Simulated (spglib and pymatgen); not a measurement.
```cif
data_Ca6O18Si6
_chemical_formula_sum 'Ca6 Si6 O18'
_space_group_name_H-M_alt 'P-1'
_space_group_IT_number 2
_space_group_name_Hall '-P 1'
_cell_length_a 6.74048
_cell_length_b 6.78604
_cell_length_c 9.41213
_cell_angle_alpha 69.274
_cell_angle_beta 83.662
_cell_angle_gamma 75.811
loop_
_atom_site_label
_atom_site_type_symbol
_atom_site_symmetry_multiplicity
_atom_site_Wyckoff_symbol
_atom_site_fract_x
_atom_site_fract_y
_atom_site_fract_z
_atom_site_occupancy
Ca1 Ca 2 i 0.07780 0.41600 0.33710 1
Ca2 Ca 2 i 0.58850 0.23830 0.65080 1
Ca3 Ca 2 i 0.23650 0.25690 0.99960 1
Si1 Si 2 i 0.03860 0.02400 0.70040 1
Si2 Si 2 i 0.73000 0.22790 0.01600 1
Si3 Si 2 i 0.61290 0.33490 0.29450 1
O1 O 2 i 0.76210 0.09450 0.38610 1
O2 O 2 i 0.04700 0.72680 0.40170 1
O3 O 2 i 0.14410 0.10740 0.26270 1
O4 O 2 i 0.13420 0.00430 0.86350 1
O5 O 2 i 0.38790 0.84060 0.09270 1
O6 O 2 i 0.12890 0.59830 0.06120 1
O7 O 2 i 0.26400 0.47410 0.74230 1
O8 O 2 i 0.41870 0.37780 0.40620 1
O9 O 2 i 0.54980 0.30990 0.13620 1
```

### Question
Do the factor-group analysis of the Γ-point phonons.

### Answer
Point group -1, 30 atoms in the primitive cell, 90 modes. Γ = 45Ag + 45Au. Acoustic: 3Au. IR active: 42Au. Raman active: 45Ag. Silent: none. (Labels as in phonopy's character tables, standard setting.)

Structure: Materials Project mp-4428, relaxed with DFT. (spglib and pymatgen; tolerance 0.01 Å.)
